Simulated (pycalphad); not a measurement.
Source of the numbers: pycalphad with the COST 507 light-alloy database (1999); pressure 1 atm. The database dates from 1999; later assessments differ in places, in temperatures and in the compounds included. Kinetics are ignored, which matters at the lower temperatures.

How does the equilibrium phase assembly of Al-1.27Mg-1.3Cu (at.%) change on cooling from 1100 K to 380 K?


```csv
T (K),phases above,phases below
919.9,LIQUID,FCC_A1 + LIQUID
842.8,FCC_A1 + LIQUID,FCC_A1
730.1,FCC_A1,ALCU_THETA + FCC_A1
655.1,ALCU_THETA + FCC_A1,ALCU_THETA + FCC_A1 + SPHASE
```
Changes were sought between steps of 40 K, so a narrower field can be missed.

Database names, with the compositions (at.%) that they take in these runs: ALCU_THETA: Al 67 Cu 33; SPHASE: Al 50 Mg 25 Cu 25. FCC_A1 is fcc.
